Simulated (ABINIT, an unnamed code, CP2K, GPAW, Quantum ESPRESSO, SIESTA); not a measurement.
# CdPdF6 (P1, 8 atoms in the cell) computed with different codes at matched settings

Self-consistent single point, at a second geometry (lattice scaled by 0.98). First geometry:

```xyz
8
Lattice="2.5284 1.4598 4.8351 -2.5284 1.4598 4.8351 0.0000 -2.9195 4.8351" Properties=species:S:1:pos:R:3 pbc="T T T"
Cd     0.0704    -0.0222     7.2281
Pd     0.0231     0.0405     0.0081
F      0.8864    -1.6207     5.9494
F     -0.8876     1.6340     8.5147
F      0.9156     1.5424     5.9693
F     -0.9856    -1.5705     8.5880
F     -1.8390     0.0459     5.9539
F      1.8165    -0.0493     8.5569
```

Shared settings, as the unnamed code writes them: kpoints.mp_grid.grid = 3 3 3; scf.occupations.method = fixed. Potentials and cutoffs stand in the table.

| code | model | ΔF from the first geometry (meV/atom) | pressure (GPa) | largest force (eV/Å) | gap on the mesh (eV) | cutoff |
|---|---|---|---|---|---|---|
| Quantum ESPRESSO | LDA (PZ), GBRV 1.5 ultrasoft (LDA) pseudopotentials | -8.7 | 1.56 | 3.410 | 2.092 | 40 Ry |
| CP2K | LDA (Pade form), GPW, DZVP-MOLOPT-SR-GTH basis, GTH-PADE potentials (GTH_POTENTIALS) | -10.1 | 2.01 | 3.384 | 2.081 | grid 550 Ry |
| GPAW | LDA (Perdew-Wang 92), GPAW PAW datasets LDA (gpaw-data 1.0.1) | -17.6 | – | 3.055 | 2.093 | 900 eV |
| SIESTA | LDA PW92, numerical atomic orbitals DZP, PseudoDojo LDA standard norm-conserving potentials (rewritten from UPF to PSML) | -35.1 | -3.10 | 3.508 | 1.975 | grid 350 Ry |
| unnamed code | LDA (PW92), PAW files made with PBE | -16.4 | -0.28 | 3.252 | 2.088 | default |
| ABINIT | LDA (PW92), PAW (JTH v2.0 LDA PAW) | -20.2 | -1.12 | 3.105 | 2.060 | 48 Ry |

Size of the force on each atom (eV/Å): Sizes of forces hide their directions.

```tsv
code	Cd1	Pd2	F3	F4	F5	F6	F7	F8
Quantum ESPRESSO	0.803	3.410	1.244	0.458	0.751	1.688	0.344	0.626
CP2K	0.877	3.384	1.077	0.561	0.959	1.504	0.174	0.626
GPAW	0.768	3.055	0.851	0.603	0.837	1.260	0.332	0.392
SIESTA	0.839	3.508	1.594	0.191	0.670	2.016	0.486	0.940
unnamed code	0.774	3.252	0.954	0.626	0.871	1.375	0.322	0.429
ABINIT	0.770	3.105	0.763	0.711	0.954	1.180	0.362	0.333
```

A dash marks a value that a program does not give, or that is left out as unsure.

Gaps are read on the mesh.

The spread over the programs that give each value: ΔF from the first geometry within 26.4 meV/atom; pressure within 5.11 GPa; largest force within 0.453 eV/Å; gap on the mesh within 0.118 eV.

CP2K and SIESTA use small atom-centred bases, whose incompleteness enters pressures, forces and empty levels differently from a plane-wave cutoff. The unnamed code's pressure is given at a fixed set of plane waves, as the other plane-wave codes print theirs; with its correction for the finite basis it is 0.38 GPa (the shift of 0.66 GPa shows how far the cutoff is from converged). The pressure of GPAW is left out: its cutoff lies under the one at which its stress was checked. The same LDA comes in different parametrisations, which differ slightly. In the pressure, Quantum ESPRESSO (by 1.84), CP2K (by 2.29) and SIESTA (by 2.81) lie more than 1 GPa from the median of the plane-wave programs.

The starting cell comes from a database of computed structures (which also holds hypothetical and non-ambient phases and stackings), without a prior relaxation at this level. Its atoms were displaced at random from the sites of space group no. 148. For this run, on top of that: lattice scaled by 0.98.

Left out of this page: FLEUR (unsound by tests on forces, stress, charge or solver warnings).

Keys are those of the unnamed code.
